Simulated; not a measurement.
Input (B3LYP-D3(BJ)/def2-TZVP):

Input for the program:
```yaml
crystal:
  periodic: [false, false, false]
  atoms:
    - {symbol: Si, position_ang: [-1.13105094, -0.04688895, -0.00756946]}
    - {symbol: Si, position_ang: [1.12415140, 0.04884151, 0.01020082]}
    - {symbol: H, position_ang: [-1.99293557, 1.13127978, -0.09116194]}
    - {symbol: H, position_ang: [-1.89006843, -1.29462556, 0.06305219]}
    - {symbol: H, position_ang: [1.98486639, -1.12925176, 0.10651674]}
    - {symbol: H, position_ang: [1.88441080, 1.29496508, -0.07403011]}
basis:
  gaussian:
    orbitals: def2-TZVP
hamiltonian:
  xc: b3lyp
  dispersion: d3bj
total_charge: 1
magnetization: {spin_polarized: true, initial_magnetization: 1}
relax: {f_tol: 0.002, max_steps: 150}
```

Output:

```
Functional definition: B3LYP
integrals: 0.02 GiB planned
698 factors; their error is unknown
mean field: 0.33 GiB planned
mean field evaluation 1: about -15811.3964 eV, gradient 1.0e1 eV
mean field evaluation 2: about -15812.0777 eV, gradient 4.4e0 eV
mean field evaluation 4: about -15812.1631 eV, gradient 1.6e-1 eV
mean field evaluation 8: about -15812.2113 eV, gradient 1.3e-2 eV
mean field -15812.21129736 eV, -581.0880472762 hartree, gradient 7.5e-6 eV, S^2 0.753113; 0 other end points of the search recorded, 0 dependent functions left out
the calculation of the forces begins
reference -15812.21154733 eV, -581.0880564624 hartree; 16, 15 occupied and 82, 83 virtual orbitals, 698 factors
relax step   1: F+E_penalty+E_count = -15812.43415835 eV  Δ(F+E_penalty+E_count) = +0.000e0 eV  max|allowed force component| = 3.024e-1 eV/Å  Δτ_max = 0.0000 Å  (26 SCF iters, accepted)
these checks for a lower state are left out or cut short: starts, cluster_reference, orbital_swaps, neighbouring_geometries, increment
integrals: 0.02 GiB planned
698 factors; their error is unknown
mean field: 0.33 GiB planned
mean field evaluation 16: about -15812.1981 eV, gradient 2.6e0 eV
mean field -15812.26856710 eV, -581.0901519003 hartree, gradient 7.3e-5 eV, S^2 0.753108; 0 other end points of the search recorded, 0 dependent functions left out
the calculation of the forces begins
reference -15812.26881398 eV, -581.0901609729 hartree; 16, 15 occupied and 82, 83 virtual orbitals, 698 factors
relax step   2: F+E_penalty+E_count = -15812.49481509 eV  Δ(F+E_penalty+E_count) = -6.066e-2 eV  max|allowed force component| = 8.671e-2 eV/Å  Δτ_max = 0.1227 Å  (25 SCF iters, accepted)
these checks for a lower state are left out or cut short: starts, cluster_reference, orbital_swaps, neighbouring_geometries, increment
integrals: 0.02 GiB planned
698 factors; their error is unknown
mean field: 0.33 GiB planned
mean field -15812.27174960 eV, -581.0902688552 hartree, gradient 6.0e-5 eV, S^2 0.753099; 0 other end points of the search recorded, 0 dependent functions left out
the calculation of the forces begins
reference -15812.27199658 eV, -581.0902779314 hartree; 16, 15 occupied and 82, 83 virtual orbitals, 698 factors
relax step   3: F+E_penalty+E_count = -15812.49757514 eV  Δ(F+E_penalty+E_count) = -2.760e-3 eV  max|allowed force component| = 4.198e-2 eV/Å  Δτ_max = 0.0180 Å  (27 SCF iters, accepted)
these checks for a lower state are left out or cut short: starts, cluster_reference, orbital_swaps, neighbouring_geometries, increment
integrals: 0.02 GiB planned
698 factors; their error is unknown
mean field: 0.33 GiB planned
mean field -15812.27195144 eV, -581.0902762727 hartree, gradient 1.9e-5 eV, S^2 0.753102; 0 other end points of the search recorded, 0 dependent functions left out
the calculation of the forces begins
reference -15812.27219855 eV, -581.0902853538 hartree; 16, 15 occupied and 82, 83 virtual orbitals, 698 factors
relax step   4: F+E_penalty+E_count = -15812.49769967 eV  Δ(F+E_penalty+E_count) = -1.245e-4 eV  max|allowed force component| = 1.121e-2 eV/Å  Δτ_max = 0.0034 Å  (23 SCF iters, accepted)
these checks for a lower state are left out or cut short: starts, cluster_reference, orbital_swaps, neighbouring_geometries, increment
integrals: 0.02 GiB planned
698 factors; their error is unknown
mean field: 0.33 GiB planned
mean field evaluation 32: about -15812.2232 eV, gradient 6.6e-2 eV
mean field -15812.27199145 eV, -581.0902777430 hartree, gradient 1.6e-5 eV, S^2 0.753102; 0 other end points of the search recorded, 0 dependent functions left out
the calculation of the forces begins
reference -15812.27223857 eV, -581.0902868242 hartree; 16, 15 occupied and 82, 83 virtual orbitals, 698 factors
relax step   5: F+E_penalty+E_count = -15812.49770552 eV  Δ(F+E_penalty+E_count) = -5.851e-6 eV  max|allowed force component| = 7.652e-4 eV/Å  Δτ_max = 0.0004 Å  (20 SCF iters, accepted)
integrals: 0.02 GiB planned
698 factors; their error is unknown
mean field: 0.33 GiB planned
mean field -15812.27199145 eV, -581.0902777430 hartree, gradient 1.6e-5 eV, S^2 0.753102; 1 other end points of the search recorded, 0 dependent functions left out
the calculation of the forces begins
reference -15812.27223857 eV, -581.0902868242 hartree; 16, 15 occupied and 82, 83 virtual orbitals, 698 factors
Total energy: -15812.49795264 eV, -581.0985816634 hartree
Atom 0 at    -1.122449    -0.046777    -0.007591 Å, force    -0.000764    -0.000045    -0.000001 eV/Å
Atom 1 at     1.115573     0.048229     0.009926 Å, force     0.000765     0.000026     0.000003 eV/Å
Atom 2 at    -1.909272     1.189835    -0.100702 Å, force    -0.000099     0.000142    -0.000077 eV/Å
Atom 3 at    -1.802972    -1.345697     0.074042 Å, force    -0.000105    -0.000141     0.000072 eV/Å
Atom 4 at     1.902362    -1.188385     0.103299 Å, force     0.000115    -0.000141    -0.000053 eV/Å
Atom 5 at     1.796130     1.347115    -0.071965 Å, force     0.000088     0.000158     0.000056 eV/Å
Dipole moment:    -0.000000     0.000005    -0.000000 e Å
```
